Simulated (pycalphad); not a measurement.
Computed with pycalphad from the COST 507 light-alloy database (1999), at 1 atm. The data set is of 1999 and partly superseded. Phase fractions are per mole of atoms. Kinetics are ignored, which matters at the lower temperatures.

Give the equilibrium state of Y-64.1Cu (at.%) at 520 K.

CU2Y_R, fraction 0.846, with 66.7 Cu at.%; CUY, fraction 0.154, with 50.0 Cu at.%.

Give the equilibrium state of Y-64.1Cu (at.%) at 1120 K.


```
T = 1120.00 K, P = 101325 Pa, N = 1 mol of atoms
G = -78954 J/mol, H = 6335 J/mol, S = 76.15 J/(mol K)  (SER reference)
chemical potentials (J/mol): Y -90487, Cu -72494
phase             fraction       x(Y)      x(Cu)
CU2Y_R              0.5505     0.3333     0.6667
LIQUID              0.4495     0.3904     0.6096
```

Database names, with the compositions (at.%) that they take in these runs: CU2Y_R: Cu 67 Y 33; CUY: Y 50 Cu 50.
